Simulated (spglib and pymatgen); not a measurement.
Simulated powder pattern, Fe Kα, λ = 1.93735 Å (kinematic, ideal powder, no thermal factors, no anomalous dispersion; the 14 strongest lines at most, above 1 %, up to 2θ = 90°):

```tsv
2θ (°)	I/Imax (%)
41.44	26
41.68	28
42.45	100
42.79	3.3
46.82	2.9
48.80	3.3
52.17	3.3
52.37	3.7
60.23	29
62.94	16
76.29	16
76.61	19
78.20	8.7
78.36	9.5
```

Problem. Which structure gives this pattern?
(A) SrCuSi, P-6m2 (No. 187), a = b = 4.0896 Å, c = 4.6679 Å, α = β = 90.00°, γ = 120.00°
(B) Sr2Cu2O5, Pbam (No. 55), a = 5.4755 Å, b = 10.8909 Å, c = 3.7110 Å, α = β = γ = 90.00°
(C) SrBiO3, P2₁/c (No. 14), a = 5.9550 Å, b = 6.1441 Å, c = 10.3799 Å, α = γ = 90.00°, β = 124.97°
(D) Sr2Bi2O5, P2₁/m (No. 11), a = 7.4060 Å, b = 6.2075 Å, c = 7.6769 Å, α = γ = 90.00°, β = 104.59°

Solution. B, Sr2Cu2O5, Pbam (No. 55), a = 5.4755 Å, b = 10.8909 Å, c = 3.7110 Å, α = β = γ = 90.00°

Other candidates: Sr2Bi2O5, DFT-relaxed, Materials Project mp-760510; SrCuSi, DFT-relaxed, Materials Project mp-1218268; SrBiO3, DFT-relaxed, Materials Project mp-29164.

Coordinates from mp-21129 of the Materials Project (computed, not measured). Worked out with spglib and pymatgen to 0.01 Å.
